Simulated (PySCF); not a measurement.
Gas-phase reaction: GaF₃ ⇌ GaF + 2 F

Energies from PySCF (xtb for GFN2), thermal terms from the rigid-rotor harmonic-oscillator model, ideal gas at 1 bar. † marks an energy on the PBE0/def2-TZVP geometry and frequencies; other levels use their own. CCSD(T) freezes the core. 6-31G* has spherical d functions here. Open shells (unrestricted): F (multiplicity 2, electronic degeneracy 6); the rest are closed-shell singlets. GFN2 has no spin-polarisation term. Spin-orbit splitting is ignored; it lowers the true energy and changes the entropy of F. B3LYP is the form with VWN-RPA correlation. Ga: all electrons, no relativistic terms. CCSD(T) isn't extrapolated to the basis-set limit; its ΔH°(298 K) is 777.7 kJ in def2-SVP and 809.6 kJ in def2-TZVPP. The harmonic model lacks anharmonicity and excited electronic states, which grow with temperature; levels with a mode under 35 cm⁻¹ are left out.

ΔH° and ΔS° at 298 K: B3LYP/6-31G* 766 kJ, 256 J/K; B3LYP/def2-TZVP† 770 kJ, 256 J/K; CCSD(T)/def2-SVP† 778 kJ, 256 J/K; CCSD(T)/def2-TZVPP† 810 kJ, 256 J/K; GFN2-xTB 687 kJ, 241 J/K.

### Question
With the heat capacities included, give log10 K (1 bar) at 500, 1000, 1600, 1800, 2000 K from B3LYP/6-31G*, B3LYP/def2-TZVP†, CCSD(T)/def2-SVP†, CCSD(T)/def2-TZVPP†, GFN2-xTB.

### Answer
| T (K) | B3LYP/6-31G* | B3LYP/def2-TZVP† | CCSD(T)/def2-SVP† | CCSD(T)/def2-TZVPP† | GFN2-xTB |
|---|---|---|---|---|---|
| 500 | -66.6 | -67.0 | -67.8 | -71.2 | -59.1 |
| 1000 | -26.6 | -26.7 | -27.2 | -28.8 | -23.3 |
| 1600 | -11.6 | -11.7 | -11.9 | -13.0 | -9.9 |
| 1800 | -8.8 | -8.9 | -9.1 | -10.0 | -7.4 |
| 2000 | -6.6 | -6.6 | -6.9 | -7.7 | -5.4 |
